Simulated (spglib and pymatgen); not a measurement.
Simulated powder pattern, Co Kα, λ = 1.79026 Å (kinematic, ideal powder, no thermal factors, no anomalous dispersion; the 14 strongest lines at most, above 1 %, up to 2θ = 90°):

| 2θ (°) | I/Imax (%) |
|---|---|
| 39.11 | 22 |
| 42.76 | 19 |
| 43.23 | 49 |
| 43.85 | 75 |
| 44.29 | 45 |
| 44.58 | 67 |
| 44.64 | 44 |
| 46.45 | 18 |
| 48.75 | 23 |
| 52.07 | 100 |
| 53.20 | 42 |
| 54.77 | 25 |
| 55.64 | 23 |
| 56.26 | 27 |

Problem. To which candidate does the pattern belong?
A. Y4Ga21Ni10, C2/m (No. 12), a = 20.8715 Å, b = 4.0791 Å, c = 15.5069 Å, α = γ = 90.00°, β = 123.76°
B. Y3(SiNi)2, Immm (No. 71), a = 4.0580 Å, b = 4.1193 Å, c = 16.9829 Å, α = β = γ = 90.00°
C. YGa3Cu, I-4m2 (No. 119), a = b = 4.0504 Å, c = 10.6601 Å, α = β = γ = 90.00°
D. CeYNi4, F-43m (No. 216), a = b = c = 7.1812 Å, α = β = γ = 90.00°

Solution. A, Y4Ga21Ni10, C2/m (No. 12), a = 20.8715 Å, b = 4.0791 Å, c = 15.5069 Å, α = γ = 90.00°, β = 123.76°

Other candidates: CeYNi4, DFT-relaxed, Materials Project mp-1226560; YGa3Cu, DFT-relaxed, Materials Project mp-1215945; Y3(SiNi)2, DFT-relaxed, Materials Project mp-1207763.

Structure: Materials Project mp-1201076, relaxed with DFT. Analysis: spglib and pymatgen, 0.01 Å.
